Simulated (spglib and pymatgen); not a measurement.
Space group Pnma (No. 62); a = 7.254 Å, b = 4.545 Å, c = 7.488 Å, α = β = γ = 90.00°

```tsv
atom	site	symmetry	x	y	z
Er	4c	.m.	0.4815	0.2500	0.2838
Co	4c	.m.	0.1570	0.2500	0.5663
Sn	4c	.m.	0.2136	0.7500	0.4002
```

**Question.** What layers does a cut along (001) meet, and what is the surface unit cell?

**Answer.** Surface mesh 4.545 Å × 7.254 Å, angle 90.0°, area 32.97 Å². The stacking repeats (up to a lateral shift) every 7.488 Å. Layers (atoms within 0.1 Å grouped), per mesh:

| layer | height (Å) | atoms | gap to next (Å) |
|---|---|---|---|
| 1 | 0.00 | Co | 0.25 |
| 2 | 0.25 | Sn | 0.87 |
| 3 | 1.12 | Er | 0.51 |
| 4 | 1.63 | Er | 0.87 |
| 5 | 2.50 | Sn | 0.25 |
| 6 | 2.75 | Co | 0.99 |
| 7 | 3.74 | Co | 0.25 |
| 8 | 4.00 | Sn | 0.87 |
| 9 | 4.87 | Er | 0.51 |
| 10 | 5.37 | Er | 0.87 |
| 11 | 6.24 | Sn | 0.25 |
| 12 | 6.50 | Co | 0.99 |

The structure is the DFT-relaxed one (GGA, GGA+U or r2SCAN) of Materials Project entry mp-11851. Analysis: spglib and pymatgen, 0.01 Å.
